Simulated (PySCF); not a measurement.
Gas-phase reaction: 3 BF2OH + BH3 + 6 F = 3 BF3.H2O + BF3

Method: PySCF energies plus ideal-gas RRHO corrections (1 bar). † marks an energy on the PBE0/def2-TZVP geometry and frequencies. Open shells (unrestricted): F (multiplicity 2); the rest are closed-shell singlets. Spin-orbit splitting is ignored; it lowers the true energy and changes the entropy of F. Adducts (BF3.H2O) have no counterpoise correction, and HF, PBE, BLYP, B3LYP and PBE0 lack dispersion. BF2OH, BF3.H2O: computed as isolated molecules; such fragments, hydroxides, amides, oligomers or adducts are transient or little studied in the gas.

M06-2X/def2-TZVP† gives ΔH°(298 K) = -2658 kJ.

Problem. What do BLYP/def2-TZVP†, r2SCAN/def2-TZVP†, ωB97X-V/def2-TZVP† give?

Solution. BLYP/def2-TZVP†: -2582 kJ; r2SCAN/def2-TZVP†: -2636 kJ; ωB97X-V/def2-TZVP†: -2602 kJ. For scale, ΔH°(298 K) is -2658 kJ at this level, -2631 kJ at ωB97M-V/def2-TZVP†, and runs from -3225 to -1799 kJ over the 19 levels computed.
